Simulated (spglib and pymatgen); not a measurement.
Space group Fm-3m (No. 225); a = b = c = 10.1454 Å, α = β = γ = 90.00°

| atom | site | symmetry | x | y | z |
|---|---|---|---|---|---|
| K | 8c | -43m | 0.2500 | 0.2500 | 0.2500 |
| K | 4b | m-3m | 0.5000 | 0.5000 | 0.5000 |
| Na | 4a | m-3m | 0.0000 | 0.0000 | 0.0000 |

**Question.** What layers does a cut along (001) meet, and what is the surface unit cell?

**Answer.** Surface mesh 7.174 Å × 7.174 Å, angle 90.0°, area 51.46 Å². The stacking repeats (up to a lateral shift) every 5.073 Å. Layers (atoms within 0.1 Å grouped), per mesh:

```
layer  height (Å)  atoms  gap to next (Å)
-----  ----------  -----  ---------------
1            0.00     K2             2.54
2            2.54   K Na             2.54
```

Structure: Materials Project mp-1184893, relaxed with DFT. Worked out with spglib and pymatgen to 0.01 Å.
